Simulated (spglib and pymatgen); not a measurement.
# MnZn(CrS2)4: a form to analyse

```cif
data_Cr4MnS8Zn
_chemical_formula_sum 'Mn1 Zn1 Cr4 S8'
_space_group_name_H-M_alt 'P 1'
_space_group_IT_number 1
_cell_length_a 7.13488
_cell_length_b 7.13488
_cell_length_c 7.13488
_cell_angle_alpha 60.000
_cell_angle_beta 60.000
_cell_angle_gamma 60.000
loop_
_space_group_symop_operation_xyz
  'x, y, z'
loop_
_atom_site_label
_atom_site_type_symbol
_atom_site_fract_x
_atom_site_fract_y
_atom_site_fract_z
_atom_site_occupancy
Mn1 Mn 0.75000 0.75000 0.75000 1
Zn1 Zn 0.50000 0.50000 0.50000 1
Cr1 Cr 0.12527 0.12527 0.12527 1
Cr2 Cr 0.62419 0.12527 0.12527 1
Cr3 Cr 0.12527 0.62419 0.12527 1
Cr4 Cr 0.12527 0.12527 0.62419 1
S1 S 0.88568 0.88568 0.88568 1
S2 S 0.34296 0.88568 0.88568 1
S3 S 0.88568 0.34296 0.88568 1
S4 S 0.88568 0.88568 0.34296 1
S5 S 0.36460 0.36460 0.36460 1
S6 S 0.90620 0.36460 0.36460 1
S7 S 0.36460 0.90620 0.36460 1
S8 S 0.36460 0.36460 0.90620 1
```

**Question.** What is the symmetry of this crystal? Give space group, standard cell and sites.

**Answer.** Cubic, point group -43m, Pearson symbol cF56; the primitive cell holds 14 atoms. Sites, in one of the equivalent choices of origin:

Space group F-43m (No. 216); a = b = c = 10.090 Å, α = β = γ = 90.00°

| atom | site | symmetry | x | y | z |
|---|---|---|---|---|---|
| Mn | 4c | -43m | 0.2500 | 0.2500 | 0.2500 |
| Zn | 4b | -43m | 0.5000 | 0.5000 | 0.5000 |
| Cr | 16e | .3m | 0.8747 | 0.8747 | 0.8747 |
| S | 16e | .3m | 0.1143 | 0.1143 | 0.1143 |
| S | 16e | .3m | 0.6354 | 0.6354 | 0.6354 |

Coordinates from mp-1221557 of the Materials Project (computed, not measured). By spglib and pymatgen, symprec 0.01 Å.
